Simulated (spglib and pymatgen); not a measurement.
Space group I4/mmm (No. 139); a = 3.838 Å, b = 3.838 Å, c = 33.242 Å, α = 90.00°, β = 90.00°, γ = 90.00°

```csv
atom,site,symmetry,x,y,z
Ti,2b,4/mmm,0.0000,0.0000,0.5000
Ti,4e,4mm,0.0000,0.0000,0.3722
Bi,4e,4mm,0.0000,0.0000,0.2113
Bi,4e,4mm,0.0000,0.0000,0.0666
O,4e,4mm,0.0000,0.0000,0.4404
O,8g,2mm.,0.0000,0.5000,0.1154
O,4c,mmm.,0.0000,0.5000,0.0000
O,4d,-4m2,0.0000,0.5000,0.2500
O,4e,4mm,0.0000,0.0000,0.3182
```

Problem. Compute the powder pattern for Cu Kα radiation (λ = 1.54184 Å).

Solution. Simulated powder pattern, Cu Kα, λ = 1.54184 Å (kinematic, ideal powder, no thermal factors, no anomalous dispersion; the 30 strongest lines at most, above 1 %, up to 2θ = 90°):

```tsv
2θ (°)	d (Å)	I/Imax (%)	hkl
10.65	8.310	6.0	(004)
16.00	5.540	15	(006)
21.38	4.155	7.9	(008)
23.33	3.813	22	(101)
26.82	3.324	6.1	(105)+(0 0 10)
29.93	2.985	100	(107)
33.01	2.714	39	(110)
36.88	2.437	6.1	(116)
37.89	2.374	13	(0 0 14)+(1 0 11)
39.67	2.272	21	(118)
42.48	2.128	3.9	(1 0 13)
46.86	1.939	4.0	(1 1 12)
47.37	1.919	31	(200)+(1 0 15)
50.32	1.813	3.5	(206)
51.11	1.787	22	(1 1 14)
52.53	1.742	4.8	(208)+(1 0 17)
53.45	1.714	5.7	(211)
57.05	1.614	34	(217)
57.93	1.592	3.4	(1 0 19)
62.20	1.493	12	(2 0 14)+(2 1 11)
63.58	1.463	8.2	(1 0 21)
69.24	1.357	13	(220)+(2 1 15)
71.46	1.320	2.9	(1 1 22)
77.23	1.235	7.2	(307)
77.98	1.225	2.9	(2 1 19)
78.87	1.214	6.9	(310)
80.99	1.187	3.8	(2 0 22)+(0 0 28)
81.74	1.178	5.3	(2 2 14)+(3 0 11)
82.86	1.165	4.8	(318)
82.98	1.164	8.1	(2 1 21)
```

The structure is the DFT-relaxed one (GGA, GGA+U or r2SCAN) of Materials Project entry mp-23335. Worked out with spglib and pymatgen to 0.01 Å.
